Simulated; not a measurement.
**Ta2CCl2 MXene monolayer in a perpendicular field**

What dipole does a perpendicular field induce in the Ta2CCl2 MXene monolayer? A positive field points along +c.

Main program and level: unnamed code; plane-wave DFT, PBE-D3(BJ), built-in PAW.

Report form: the programs' logs are mostly left out.

## 1. Starting point

The cell holds 5 atoms: 2 Cl, 2 Ta and 1 C. Its edges and angles: a = 3.226 Å, b = 3.226 Å, c = 43.029 Å, α = 90.0°, β = 90.0°, γ = 120.0°. Vacuum lies along c.

As a file:

```cif
data_structure
_symmetry_space_group_name_H-M 'P 1'
_symmetry_Int_Tables_number 1
_cell_length_a 3.2261
_cell_length_b 3.2261
_cell_length_c 43.0291
_cell_angle_alpha 90.000
_cell_angle_beta 90.000
_cell_angle_gamma 120.000
_cell_volume 387.83
loop_
_atom_site_label
_atom_site_type_symbol
_atom_site_fract_x
_atom_site_fract_y
_atom_site_fract_z
_atom_site_occupancy
Cl1 Cl 0.33333 0.66667 0.42994 1
Ta2 Ta 0.66667 0.33333 0.47042 1
C3 C 0.00000 0.00000 0.50000 1
Ta4 Ta 0.33333 0.66667 0.52958 1
Cl5 Cl 0.66667 0.33333 0.57006 1
```

## 2. Relaxing the slab

The starting cell is a guess, so the in-plane lattice and the atoms are relaxed first, with the slab cut off from its images along the normal.

input.yaml

```yaml
crystal:
  lattice:
    - [3.22608, 0.0, 0.0]
    - [-1.61304, 2.7938672346, 0.0]
    - [0.0, 0.0, 43.0291262556]
  atoms:
    - { symbol: Cl, position: [0.3333333333, 0.6666666667, 0.4299413353] }
    - { symbol: Ta, position: [0.6666666667, 0.3333333333, 0.4704171261] }
    - { symbol: C, position: [0.0, 0.0, 0.5] }
    - { symbol: Ta, position: [0.3333333333, 0.6666666667, 0.5295828739] }
    - { symbol: Cl, position: [0.6666666667, 0.3333333333, 0.5700586647] }
  periodic: [true, true, false]
kpoints:
  mp_grid: { grid: [12, 12, 1] }
hamiltonian:
  xc: pbe
  dispersion: d3bj
scf:
  occupations: { method: fermi_dirac, width: 0.05 }
  convergence: { dr2_threshold: 1.0e-09 }
relax:
  f_tol: 0.004
  max_steps: 90
  cell: {}
output:
  write_potential: true
  write_density: true
  volumetric_format: npy
```

The run is started by

```bash
$ dft run input.yaml --threads 2 --pin off --max-ram 3072MiB --backend cpu --events-out ev --progress --plain --runs-dir out
```

The job ended after 17 s (2 threads of AMD EPYC 9R45, shared host; peak memory 0.74 GiB; 32 s of CPU time).

Step by step:

```
step  energy less that of the first step (eV)  largest force component (eV/Å)  volume (Å³)
   1                                   0.0000                          3.9603       387.83
   2                                  -0.7673                          1.2110       386.80
   3                                  -0.8666                          0.0710       403.41
   4                                  -0.8675                          0.0496       402.06
   5                                  -0.8676                          0.0049       402.26
   6                                  -0.8676                          0.0000       402.25
  7*                                  -0.8698                          0.0003       402.25
```

Relaxation steps marked * repeat the geometry before them on a plane-wave basis chosen anew for their cell, so energy and pressure can jump there.

Forces are held to the 12 operations that the run works with; a distortion that breaks them can't arise in this run.

```
cell as run  before  after  change
      a (Å)   3.226  3.285  +1.8 %
      b (Å)   3.226  3.285  +1.8 %
```

The atoms that moved most (Å, along periodic axes as changes of fractional coordinates times the final cell, across vacuum about the mean position):

```
atom     dx     dy      dz  length
 Ta2  0.000  0.000   0.199   0.199
 Ta4  0.000  0.000  -0.199   0.199
 Cl1  0.000  0.000   0.128   0.128
 Cl5  0.000  0.000  -0.128   0.128
```

The relaxed structure:

```xyz
5
Lattice="3.2855 0.0000 0.0000 -1.6427 2.8453 0.0000 0.0000 0.0000 43.0291" Properties=species:S:1:pos:R:3
Cl    0.0000    1.8969   18.6283
Ta    1.6427    0.9484   20.4408
C     0.0000    0.0000   21.5146
Ta    0.0000    1.8969   22.5883
Cl    1.6427    0.9484   24.4009
```

This step gave:

```yaml
energy_at_zero_smearing: -22280.5231 eV
```

The lattice constant a goes from 3.226 to 3.285 Å.

## 3. Atoms held, field 0

A sawtooth potential applies the field, turning back in the middle of the vacuum. With the dipole correction the typed value is the field outside the slab. The induced dipole is small, so the SCF threshold is tight.

The cell differs from the one that the last finished run ended in (c 43.029 → 23.773 Å).

input.yaml

```yaml
crystal:
  lattice:
    - [3.2854938534, 0.0, 0.0]
    - [-1.6427469267, 2.845321141, 0.0]
    - [0.0, 0.0, 23.77260498]
  atoms:
    - { symbol: Cl, position: [0.3333333333, 0.6666666667, 0.3785870336] }
    - { symbol: Ta, position: [0.6666666667, 0.3333333333, 0.4548327047] }
    - { symbol: C, position: [0.0, 0.0, 0.5] }
    - { symbol: Ta, position: [0.3333333333, 0.6666666667, 0.5451672953] }
    - { symbol: Cl, position: [0.6666666667, 0.3333333333, 0.6214129664] }
kpoints:
  mp_grid: { grid: [18, 18, 1] }
  band_path:
    path: [[0, 0, 0], [0.5, 0, 0], [0.33333333, 0.33333333, 0], [0, 0, 0]]
    npoints: 16
hamiltonian:
  xc: pbe
  dispersion: d3bj
scf:
  occupations: { method: fermi_dirac, width: 0.02585 }
  convergence: { dr2_threshold: 1.0e-10 }
efield:
  axis: 3
  dipole_correction: true
  ramp_position: 0.97
  ramp_width: 0.06
  amplitude: 0
output:
  dos: { projected: true, e_range: [-6, 5] }
  write_potential: true
  write_density: true
  volumetric_format: npy
  elf: true
```

The job ended after 5.7 s (2 threads; peak memory 0.61 GiB).

Numbers from this step:

| Property | Result |
| --- | --- |
| energy at zero smearing | -22280.5115 eV |
| work function, upper face | 3.649 eV |
| dipole along the normal | -2.87e-7 e·Å |

Running mean over a fixed 2.5 Å (it still follows the layers) of the planar mean; the ramp of the sawtooth is left out. The electron's electrostatic potential energy less the Fermi level by z:

```
z (Å)  electron's electrostatic potential energy less the Fermi level (eV)
  3.0                                                                 3.65
  3.5                                                                 3.65
  4.0                                                                 3.65
  4.5                                                                 3.65
  5.0                                                                 3.65
  5.5                                                                 3.64
  6.0                                                                 3.63
  6.5                                                                 3.56
  7.0                                                                 3.19
  7.5                                                                 1.55
  8.0                                                                -1.02
  8.5                                                                -3.08
  9.0                                                                -5.13
  9.5                                                                -8.44
 10.0                                                                -10.8
 10.5                                                                -11.4
 11.0                                                                -12.4
 11.5                                                                -13.9
 12.0                                                                -14.4
 12.5                                                                -13.2
 13.0                                                                -11.9
 13.5                                                                -11.2
 14.0                                                                -10.1
 14.5                                                                -6.83
 15.0                                                                -4.05
 15.5                                                                -2.25
 16.0                                                                0.162
 16.5                                                                 2.50
 17.0                                                                 3.43
 17.5                                                                 3.61
 18.0                                                                 3.64
 18.5                                                                 3.65
 19.0                                                                 3.65
 19.5                                                                 3.65
 20.0                                                                 3.65
 20.5                                                                 3.65
```

The density of states has structure finer than the step of the table below, so its rows give means over 0.2 eV, whole bins alone (the curve runs from -6 to 1.53 eV). Peaks (eV: height): -5.61: 9.78, -5.17: 14.2, -4.95: 14.5, -4.57: 11.2, -2.44: 3.22, -1.37: 2.57, 1.17: 11.3.

Density of states against energy, zero at the Fermi level; means over each step:

```
energy (eV)  density of states (states/eV a cell)
       -5.8                                  5.26
       -5.6                                  7.21
       -5.4                                  5.49
       -5.2                                  7.29
       -5.0                                  7.20
       -4.8                                  5.00
       -4.6                                  6.18
       -4.4                                  2.29
       -4.2                                 0.864
       -4.0                                 0.560
       -3.8                                 0.779
       -3.6                                 0.650
       -3.4                                 0.725
       -3.2                                 0.829
       -3.0                                 0.921
       -2.8                                  1.05
       -2.6                                  1.25
       -2.4                                  1.59
       -2.2                                 0.999
       -2.0                                 0.747
       -1.8                                 0.553
       -1.6                                 0.618
       -1.4                                  1.57
       -1.2                                  1.46
       -1.0                                  1.04
       -0.8                                  1.12
       -0.6                                 0.844
       -0.4                                  1.56
       -0.2                                  1.52
        0.0                                  1.23
        0.2                                  1.15
        0.4                                  1.05
        0.6                                  1.41
        0.8                                  3.05
        1.0                                  2.37
        1.2                                  4.84
        1.4                                  3.47
```

Projected DOS per atom over height of the atomic layer and energy from the Fermi level. Layers: Cl Ta C Ta Cl from below.

Values in states/eV, 22 rows by 5 columns, each cell a mean:
```
0.17 1.48 0.15 1.48 0.17
0.19 1.26 0.10 1.26 0.19
0.15 0.89 0.09 0.89 0.15
0.06 0.43 0.05 0.43 0.06
0.07 0.51 0.05 0.51 0.07
0.08 0.64 0.04 0.64 0.08
0.06 0.39 0.04 0.39 0.06
0.07 0.46 0.03 0.46 0.07
0.08 0.67 0.03 0.67 0.08
0.03 0.25 0.02 0.25 0.03
0.06 0.33 0.05 0.33 0.06
0.11 0.52 0.10 0.52 0.11
0.09 0.42 0.08 0.42 0.09
0.07 0.34 0.06 0.34 0.07
0.05 0.28 0.05 0.28 0.05
0.15 0.17 0.06 0.17 0.15
0.25 0.05 0.11 0.05 0.25
0.81 0.39 1.01 0.39 0.81
1.22 0.82 1.80 0.82 1.22
1.89 0.86 1.60 0.86 1.89
1.68 0.75 1.47 0.75 1.68
1.29 0.66 0.82 0.66 1.29
```
Columns: height of the atomic layer (Å) from 9 to 14.8 (not evenly spaced); rows upwards: energy from the Fermi level (eV) from -5.96 to 1.51.

The electronic bands at the labelled points (eV, zero at the Fermi level):

```
  point  band 19  band 20  band 21  band 22  band 23  band 24  band 25  band 26
      Γ    -3.67    -3.67    -1.77    -1.77    -0.42     1.17     1.17     1.23
halfway    -4.89    -4.30    -2.98    -0.49    -0.22     0.80     1.52     1.87
      M    -4.62    -4.25    -3.91     1.39     1.55     1.75     2.09     2.25
halfway    -5.34    -4.56    -2.67     0.15     0.78     1.79     2.26     2.69
      K    -5.59    -4.56    -1.00    -0.67    -0.67     1.77     2.19     2.19
halfway    -5.06    -4.89    -2.42    -1.45     0.72     1.22     1.26     2.44
      Γ    -3.67    -3.67    -1.77    -1.77    -0.42     1.17     1.17     1.23
```

Valence density in the ca plane at fractional y = 0.333, with atoms of Ta and Cl within 0.2 Å of it. It is the smooth field of the valence electrons, not physical close to the nuclei.

Ten steps, logarithmic in the rise over the least value, from '0' (0.0 e/Å³) to '9' (4.2 e/Å³), each cell a mean:
```
00000000000000000123444677654444446665320000
00000000000000000112235899864433457777531000
00000000000000000011236999974333467667631000
00000000000000000012236999964333467777531000
00000000000000000123334789754443456776420000
00000000000000001234444466555554445554310000
00000000000000001245554344555566433332100000
00000000000000001345554334555566533221100000
00000000000000001245544444555555434443210000
```
Columns run along c (16.0 Å, from fractional 0.08 to 0.75 of the cell), rows up along a (3.3 Å). Atoms in or near the plane, at fractional coordinates: Ta at (0.45, 0.67), Cl at (0.62, 0.67).

Electrostatic potential energy in the ca plane at fractional y = 0.333, with atoms of Ta and Cl within 0.2 Å of it. With pseudopotentials it is smooth inside the atoms' cores, unlike the true potential.

Ten even steps from '0' (-48 eV) to '9' (6 eV), each cell a mean:
```
99999999999999999999987644578888887668999999
99999999999999999999986200268999884114899999
99999999999999999999985100048999971001799999
99999999999999999999985100158999972002799999
99999999999999999999987422478888886336999999
99999999999999999999988766788877888889999999
99999999999999999998889888888766789999999999
99999999999999999998889989988766789999999999
99999999999999999998888877888776789999999999
```
Columns run along c (16.0 Å, from fractional 0.08 to 0.75 of the cell; values clipped at the 3rd and 97th percentile), rows up along a (3.3 Å). Atoms in or near the plane, at fractional coordinates: Ta at (0.45, 0.67), Cl at (0.62, 0.67).

ELF in the ca plane at fractional y = 0.333, with atoms of Ta and Cl within 0.2 Å of it. It is the smooth field of the valence electrons, not physical close to the nuclei.

Ten even steps from '0' (0.00) to '9' (0.88), each cell a mean:
```
00000000000000001245531355334321158999852000
00000000000000000001112777633321389889974100
00000000000000000000014732742322488459985200
00000000000000000000113755742322488679984100
00000000000000000123321577523321279999963100
00000000000000002467752133245321137888631000
00000000000000013688874223565323212332100000
00000000000000014789984224675323211110000000
00000000000000012578863112365322124665310000
```
Columns run along c (16.0 Å, from fractional 0.08 to 0.75 of the cell), rows up along a (3.3 Å). Atoms in or near the plane, at fractional coordinates: Ta at (0.45, 0.67), Cl at (0.62, 0.67).

The work function of the upper face is 3.65 eV.

## 4. Atoms held, field 0.1 V/Å

Changes to input.yaml since step 3:

```diff
@@ -27,5 +27,4 @@
   ramp_width: 0.06
-  amplitude: 0
+  amplitude: 0.1
 output:
-  dos: { projected: true, e_range: [-6, 5] }
   write_potential: true
@@ -33,2 +32 @@
   volumetric_format: npy
-  elf: true
```

Wall time 6.2 s (2 threads); peak memory 0.6 GiB.

The dipole is 0.0378 e·Å.

## 5. Atoms held, field -0.1 V/Å

Changes to input.yaml since step 4:

```diff
@@ -27,3 +27,3 @@
   ramp_width: 0.06
-  amplitude: 0.1
+  amplitude: -0.1
 output:
```

Elapsed: 6.1 s, on 2 threads; peak memory 0.6 GiB; 12 s of CPU time.

The dipole is -0.0378 e·Å.

## 6. Response, atoms held

This step: plane-wave DFT, PBE-D3(BJ), built-in PAW; response to a field along the normal, atoms held.

The dipoles give the slope, and the difference of two potentials shows where the field is screened.

Numbers from this step:

- equivalent conductor thickness p/(ε₀AE): 7.312 Å
- distance between the outer atoms: 5.773 Å

The dipole of the cell by applied field:

```
applied field (V/Å)  dipole of the cell (e·Å)
            -0.1000                   -0.0378
             0.0000                   -2.9e-7
             0.1000                    0.0378
```

Local field over the applied field, running mean. From the potentials at -0.1 and 0.1 V/Å; running mean over 2.5 Å. The local field over applied field by z:

```
z (Å)  local field over applied field
  4.5                           0.999
  5.0                           0.997
  5.5                           0.992
  6.0                           0.978
  6.5                           0.941
  7.0                           0.854
  7.5                           0.709
  8.0                           0.535
  8.5                           0.365
  9.0                           0.230
  9.5                           0.140
 10.0                          0.0928
 10.5                          0.0670
 11.0                          0.0435
 11.5                          0.0155
 12.0                         0.00565
 12.5                          0.0282
 13.0                          0.0546
 13.5                          0.0776
 14.0                           0.110
 14.5                           0.176
 15.0                           0.286
 15.5                           0.440
 16.0                           0.616
 16.5                           0.781
 17.0                           0.901
 17.5                           0.962
 18.0                           0.986
 18.5                           0.995
 19.0                           0.998
 19.5                           0.999
```

Electrons, planar mean, per unit field. Induced electron density against z:

z (Å), induced electron density (e/Å³ per V/Å) and a bar from the least value:
```
     4.01    0.00000 ###############
     4.46    0.00000 ###############
     4.90    0.00001 ###############
     5.35    0.00002 ###############
     5.65    0.00005 ###############
     6.09    0.00012 ###############
     6.54    0.00029 ################
     6.98    0.00072 ##################
     7.43    0.00169 ######################
     7.87    0.00324 #############################
     8.32    0.00349 ##############################
     8.77    0.00161 ######################
     9.06    0.00076 ##################
     9.51   -0.00040 #############
     9.95   -0.00076 ############
    10.40    0.00082 ###################
    10.85    0.00104 ###################
    11.29    0.00044 #################
    11.74    0.00028 ################
    12.03   -0.00028 ##############
    12.48   -0.00044 #############
    12.93   -0.00104 ###########
    13.37   -0.00082 ###########
    13.82    0.00076 ##################
    14.26    0.00040 #################
    14.71   -0.00076 ############
    15.01   -0.00161 ########
    15.45   -0.00349 
    15.90   -0.00324 #
    16.34   -0.00169 ########
    16.79   -0.00072 ############
    17.24   -0.00029 ##############
    17.68   -0.00012 ###############
    18.13   -0.00005 ###############
    18.42   -0.00002 ###############
    18.87   -0.00001 ###############
    19.32    0.00000 ###############
    19.76    0.00000 ###############
```

By hand: between -0.1 and 0.1 V/Å the dipole changes by 0.07555 e·Å, a slope of 0.3778 e·Å²/V. A perfect conductor of thickness t has p = ε₀AEt, so t = 180.95 × 0.3778 / 9.348 = 7.31 Å (e/ε₀ = 180.95 V·Å, A in Å²).

The induced dipole is that of a conductor 7.31 Å thick.

## 7. Outcome

| Item | Value |
| --- | --- |
| gap without field | none |
| work function, upper face | 3.65 eV |
| equivalent conductor thickness, atoms held | 7.31 Å |

The induced dipole equals that of a perfect conductor 7.31 Å thick, while the outer atoms lie 5.77 Å apart. There is no gap over 0.03 eV, with or without the field. The main runs have no spin polarisation; a magnetic state could lie lower and would change these results. Spin-orbit coupling is left out, which matters for the bands of elements this heavy. The MXene's terminations sit over the metal atoms of its far layer; the site over carbon or nitrogen, which some compounds prefer, was not run.

[Logs are printed without paths, hosts, clocks, repeated set-up lines and the standing remarks that a program may print on its own settings, such as how far it seeks lower states.]

[Hosts, paths, dates, database ids (printed as entryN), source tags and the programs' standing remarks are cut or masked in the printed files.]

[Maps of the electrostatic potential energy from the program leave out the sawtooth potential of an applied field or a dipole correction, so their vacuum need not be flat; planar profiles and work functions include it.]

[The density of states shown here was stored with 400 of the rows of the run's finer table, so its peaks can read low, often by over a quarter, or be missed, and its means over a window can be off by a tenth or more.]
